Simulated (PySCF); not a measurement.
SiBr₃, SMILES Br[Si](Br)Br, multiplicity 2. Atoms are numbered in the order given.

```xyz
4

Si     0.0000     0.0000     0.6383
Br     1.8271     1.0549    -0.0851
Br    -1.8271     1.0549    -0.0851
Br     0.0000    -2.1098    -0.0851
```
Charge 0, spin multiplicity 2.

The structure is a stationary point at r2SCAN-D4/def2-SVP.

Computed with PySCF with r2SCAN/def2-TZVP.

ESP charges are fitted to the potential on shells at 1.4 to 2.0 van der Waals radii. Atomic charges (e):

| atom | Löwdin | ESP fit | Mulliken | Mulliken spin |
|---|---|---|---|---|
| Si1 | (withheld) | 0.11 | 0.46 | 0.66 |
| Br2 | (withheld) | -0.04 | -0.15 | 0.11 |
| Br3 | (withheld) | -0.04 | -0.15 | 0.11 |
| Br4 | (withheld) | -0.03 | -0.15 | 0.11 |

Task: What belongs in the gaps? (The exact figures need the calculation; the answer reports its results.)

Result: 
- Si1, Löwdin: -0.59
- Br2, Löwdin: 0.20
- Br3, Löwdin: 0.20
- Br4, Löwdin: 0.20

Task: Give the Mayer and Wiberg (Löwdin basis) orders of the bonds. (Estimate from the structure and the level; the computed values follow.)

Result: 
```tsv
bond	Mayer	Wiberg
Si1–Br2	1.21	1.88
Si1–Br3	1.21	1.88
Si1–Br4	1.21	1.88
```
